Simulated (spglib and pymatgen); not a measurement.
## Tb4(Al8Pd3)3: a form to analyse

Space group P-1 (No. 2); a = b = 7.507 Å, c = 13.115 Å, α = 79.06°, β = 84.56°, γ = 60.15°

| atom | site | symmetry | x | y | z |
|---|---|---|---|---|---|
| Tb | 2i | 1 | 0.1682 | 0.4380 | 0.1915 |
| Tb | 2i | 1 | 0.4981 | 0.7683 | 0.1915 |
| Al | 2i | 1 | 0.8336 | 0.4814 | 0.0547 |
| Al | 2i | 1 | 0.8331 | 0.0209 | 0.4387 |
| Al | 2i | 1 | 0.1667 | 0.3537 | 0.4404 |
| Al | 2i | 1 | 0.1653 | 0.6181 | 0.6697 |
| Al | 2i | 1 | 0.5075 | 0.0560 | 0.3302 |
| Al | 2i | 1 | 0.1591 | 0.7312 | 0.3316 |
| Al | 2i | 1 | 0.5006 | 0.1482 | 0.0547 |
| Al | 2i | 1 | 0.1666 | 0.8187 | 0.0440 |
| Al | 2i | 1 | 0.4996 | 0.3134 | 0.5596 |
| Al | 2i | 1 | 0.1638 | 0.1019 | 0.8162 |
| Al | 2i | 1 | 0.6312 | 0.3072 | 0.1853 |
| Al | 2i | 1 | 0.0409 | 0.1030 | 0.1838 |
| Pd | 2i | 1 | 0.4929 | 0.3870 | 0.3621 |
| Pd | 2i | 1 | 0.1718 | 0.1718 | 0.9999 |
| Pd | 2i | 1 | 0.1668 | 0.2947 | 0.6379 |
| Pd | 2i | 1 | 0.1746 | 0.0464 | 0.3624 |
| Pd | 1e | -1 | 0.5000 | 0.5000 | 0.0000 |

Q: List the spots of the zero-order Laue zone for the beam along [011].

A: one of each Friedel pair, out to 0.57 1/Å (kinematic intensities, thin crystal, no double diffraction; above 0.5 % of the strongest):

```
hkl     g (1/Å)  d (Å)  I (%)
------  -------  -----  -----
200       0.307  3.255    0.8
1 2 -2    0.337  2.965     11
0 2 -2    0.370  2.701    0.8
2 2 -2    0.371  2.696    4.8
2 -1 1    0.419  2.386    0.7
3 1 -1    0.420  2.382    3.6
1 -2 2    0.456  2.194    3.0
3 2 -2    0.457  2.189    3.3
300       0.461  2.170    100
1 3 -3    0.512  1.955    3.3
2 3 -3    0.512  1.954    0.7
0 3 -3    0.555  1.800    1.0
3 3 -3    0.556  1.797    1.0
3 -1 1    0.563  1.776    1.3
2 -2 2    0.570  1.753     13
4 2 -2    0.572  1.749     13
```

Structure: Materials Project mp-1208456, relaxed with DFT. Worked out with spglib and pymatgen to 0.01 Å.
